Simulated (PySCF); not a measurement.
Gas-phase reaction: 4 GaH + N2 + 2 NH2 = 4 GaNH2

Method: PySCF energies plus ideal-gas RRHO corrections (1 bar). † marks an energy on the PBE0/def2-TZVP geometry and frequencies; other levels use their own. MP2 and CCSD(T) freeze the core. 6-31G* has spherical d functions here. Open shells (unrestricted): NH2 (multiplicity 2); the rest are closed-shell singlets. B3LYP is the form with VWN-RPA correlation. Ga: all electrons, no relativistic terms. GaH, GaNH2: computed as isolated molecules; such fragments, hydroxides, amides, oligomers or adducts are transient or little studied in the gas. MP2 isn't extrapolated to the basis-set limit; its ΔH°(298 K) is -826.4 kJ in def2-SVP and -906.6 kJ in def2-TZVPP. CCSD(T) isn't extrapolated to the basis-set limit; its ΔH°(298 K) is -753.3 kJ in def2-SVP and -820.9 kJ in def2-TZVPP. The harmonic model lacks anharmonicity and excited electronic states, which grow with temperature; levels with a mode under 35 cm⁻¹ are left out.

ΔH° and ΔS° at 298 K: B3LYP/6-31G* -765 kJ, -372 J/K; B3LYP/def2-TZVP† -802 kJ, -374 J/K; BLYP/def2-TZVP† -790 kJ, -374 J/K; CCSD(T)/def2-SVP† -753 kJ, -374 J/K; MP2/def2-SVP† -826 kJ, -374 J/K.

Q: With the heat capacities included, give log10 K (1 bar) at 500, 600, 1200, 1400, 1600 K from B3LYP/6-31G*, B3LYP/def2-TZVP†, BLYP/def2-TZVP†, CCSD(T)/def2-SVP†, MP2/def2-SVP†.

A: 
```json
[
 {"T (K)": "500", "B3LYP/6-31G*": "60.5", "B3LYP/def2-TZVP†": "64.2", "BLYP/def2-TZVP†": "62.9", "CCSD(T)/def2-SVP†": "59.1", "MP2/def2-SVP†": "66.7"},
 {"T (K)": "600", "B3LYP/6-31G*": "47.1", "B3LYP/def2-TZVP†": "50.2", "BLYP/def2-TZVP†": "49.1", "CCSD(T)/def2-SVP†": "46.0", "MP2/def2-SVP†": "52.3"},
 {"T (K)": "1200", "B3LYP/6-31G*": "13.9", "B3LYP/def2-TZVP†": "15.4", "BLYP/def2-TZVP†": "14.8", "CCSD(T)/def2-SVP†": "13.2", "MP2/def2-SVP†": "16.4"},
 {"T (K)": "1400", "B3LYP/6-31G*": "9.1", "B3LYP/def2-TZVP†": "10.4", "BLYP/def2-TZVP†": "9.9", "CCSD(T)/def2-SVP†": "8.6", "MP2/def2-SVP†": "11.3"},
 {"T (K)": "1600", "B3LYP/6-31G*": "5.6", "B3LYP/def2-TZVP†": "6.7", "BLYP/def2-TZVP†": "6.3", "CCSD(T)/def2-SVP†": "5.1", "MP2/def2-SVP†": "7.5"}
]
```
